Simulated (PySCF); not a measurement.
Gas-phase reaction: HPO₃ ⇌ HPO₂ + O

Energies from PySCF (xtb for GFN2), thermal terms from the rigid-rotor harmonic-oscillator model, ideal gas at 1 bar. † marks an energy on the PBE0/def2-TZVP geometry and frequencies; other levels use their own. MP2 and CCSD(T) freeze the core. 6-31G* has spherical d functions here. Open shells (unrestricted): O (multiplicity 3, electronic degeneracy 9); the rest are closed-shell singlets. GFN2 has no spin-polarisation term. Spin-orbit splitting is ignored; it lowers the true energy and changes the entropy of O. B3LYP is the form with VWN-RPA correlation. HPO₃, HPO₂: computed as isolated molecules; such fragments, hydroxides, amides, oligomers or adducts are transient or little studied in the gas. MP2 isn't extrapolated to the basis-set limit; its ΔH°(298 K) is 437.4 kJ in def2-SVP and 516.5 kJ in def2-TZVPP. CCSD(T) isn't extrapolated to the basis-set limit; its ΔH°(298 K) is 389.4 kJ in def2-SVP and 465.1 kJ in def2-TZVPP. The harmonic model lacks anharmonicity and excited electronic states, which grow with temperature; levels with a mode under 35 cm⁻¹ are left out. Internal rotation in HPO₃, HPO₂ is treated as a harmonic vibration of one conformer, which makes the entropy rough.

```
level              ΔE electronic, kJ  ΔH°(298 K), kJ  ΔS°(298 K), J/K  ΔG°(1400 K), kJ
-----------------  -----------------  --------------  ---------------  ---------------
B3LYP/6-31G*                     436             427              143              223
BLYP/def2-TZVP†                  489             479              144              273
CCSD(T)/def2-SVP†                399             389              144              183
GFN2-xTB                         801             793              141              593
HF/def2-TZVP†                    280             270              144               64
MP2/def2-SVP†                    447             437              144              231
MP2/def2-TZVPP†                  527             516              144              310
r2SCAN/def2-TZVP†                514             504              144              298
```
ΔH° is lowest at HF/def2-TZVP† and highest at GFN2-xTB. No reference value is set beside these.
